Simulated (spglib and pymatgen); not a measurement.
An unreduced description of a crystal follows.

```
CELL_PARAMETERS angstrom
      5.54046    -0.99078     0.73926
      3.55259     0.30821    -4.41689
      5.70785     2.97402     4.79846
ATOMIC_POSITIONS crystal
  Al 0.16655 0.41013 0.92854
  Al 0.66791 0.90877 0.92854
  Al 0.16655 0.90877 0.92854
  Al 0.66519 0.41013 0.42990
  Ce 0.16655 0.15945 0.55388
  La 0.16655 0.65945 0.30388
```

Question: Reduce this cell to its standard setting and name the space group.

Answer: Cubic, point group -43m, Pearson symbol cF24; the primitive cell holds 6 atoms. Sites, in one of the equivalent choices of origin:

Space group F-43m (No. 216); a = 8.0281 Å, b = 8.0281 Å, c = 8.0281 Å, α = 90.00°, β = 90.00°, γ = 90.00°

```
atom  site  symmetry       x       y       z
----  ----  --------  ------  ------  ------
La      4a      -43m  0.0000  0.0000  0.0000
Ce      4d      -43m  0.7500  0.7500  0.7500
Al     16e       .3m  0.3753  0.3753  0.3753
```

The structure is the DFT-relaxed one (GGA, GGA+U or r2SCAN) of Materials Project entry mp-1222920. Analysis: spglib and pymatgen, 0.01 Å.
